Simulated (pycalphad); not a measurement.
Computed with pycalphad from the COST 507 light-alloy database (1999), at 1 atm. The data set is of 1999 and partly superseded. Amounts are mole fractions of atoms. Kinetics are ignored, which matters at the lower temperatures.

Problem. Give the equilibrium state of Al-17.5Zn (at.%) at 420 K.

Solution. fcc, fraction 0.852, with 3.3 Zn at.%; hcp (Zn), fraction 0.148, with 99.72 Zn at.%.

Problem. Give the equilibrium state of Al-17.5Zn (at.%) at 820 K.

Solution. fcc, fraction 0.851, with 14.1 Zn at.%; liquid, fraction 0.149, with 36.7 Zn at.%.
